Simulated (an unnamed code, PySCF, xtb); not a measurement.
Spectroscopic constants of CuSb, closed-shell singlet (lowest of 2S+1 = 1, 3, 5 at CCSD(T)/def2-TZVPP on PBE0 minima; our sources give no spin for the ground state, which may be another). No spin–orbit coupling. Cu is treated without relativity.

The constants come from a fifth-degree fit in 1/R (seven points, main isotopes). Runs in def2 and cc sets follow the lowest solution found near the PBE0 minimum. The singlet is held restricted. HF and MP2 rows in def2 and cc sets belong to the determinant that coupled cluster picked by its CCSD energy.

Programs: the unnamed code with Gaussian orbitals; PySCF for LANL2DZ rows; xtb for the GFN methods. Each number belongs to the level named beside it. In def2 rows elements past Kr take small-core potentials, without spin–orbit coupling.

```
level                                r_e (Å)  ω_e (cm⁻¹)  B_e (cm⁻¹)  α_e (cm⁻¹)  dipole (D)
-----------------------------------  -------  ----------  ----------  ----------  ----------
GFN1-xTB                               2.386         293      0.0716     0.00042           -
GFN2-xTB                               2.467         185      0.0669     0.00054           -
SVWN5/def2-TZVPP                       2.336         267      0.0746     0.00029        1.56
PBE/def2-TZVPP                         2.397         245      0.0709     0.00029        1.70
r2SCAN/def2-TZVPP                      2.368         256      0.0726     0.00029        2.16
B97M-V/def2-TZVPP                      2.412         237      0.0700     0.00029        1.77
B3LYP/LANL2DZ                          2.461         224      0.0673     0.00029        2.12
B3LYP/def2-TZVPP                       2.426         230      0.0692     0.00030        2.02
PBE0/def2-TZVPP                        2.411         236      0.0701     0.00029        2.44
BHLYP/def2-TZVPP                       2.458         220      0.0674     0.00027        2.94
CAM-B3LYP/def2-TZVPP                   2.409         238      0.0702     0.00029        2.51
wB97X-V/def2-TZVPP                     2.412         239      0.0700     0.00027        3.08
wB97M-V/def2-TZVPP                     2.412         239      0.0700     0.00028        2.88
B2PLYP/def2-TZVPP                      2.400         239      0.0707     0.00031           -
MP2/def2-TZVPP                         2.367         250      0.0727     0.00030           -
MP2/def2-QZVPP                         2.337         255      0.0746     0.00031           -
MP2/CBS(def2-TZVPP, def2-QZVPP)        2.321         259      0.0756     0.00031           -
SCS-MP2/def2-TZVPP                     2.404         236      0.0705     0.00029           -
SCS-MP2/def2-QZVPP                     2.377         240      0.0721     0.00029           -
CCSD/def2-TZVPP                        2.445         223      0.0681     0.00028           -
CCSD/def2-QZVPP                        2.421         226      0.0695     0.00028           -
CCSD(T)/def2-TZVPP                     2.425         228      0.0693     0.00030           -
CCSD(T)/def2-QZVPP                     2.399         233      0.0708     0.00030           -
CCSD(T)/CBS(def2-TZVPP, def2-QZVPP)    2.385         237      0.0716     0.00029           -
```

Correlated levels freeze the inner cores; with def2 sets outer-core shells near the valence are correlated too. CBS: X⁻³ extrapolation of the correlation energy, Hartree–Fock from the larger set. Rows in LANL2DZ carry no dispersion term and start afresh at each structure. LANL2DZ brings its own core potentials from Na on.

Doubts at one or more of the structures used: a restricted determinant that unrestricted orbitals would lower (B2PLYP/def2-TZVPP, MP2/def2-TZVPP, MP2/def2-QZVPP, MP2/CBS(def2-TZVPP, def2-QZVPP), SCS-MP2/def2-TZVPP, SCS-MP2/def2-QZVPP, CCSD/def2-TZVPP, CCSD/def2-QZVPP, CCSD(T)/def2-TZVPP, CCSD(T)/def2-QZVPP, CCSD(T)/CBS(def2-TZVPP, def2-QZVPP)).
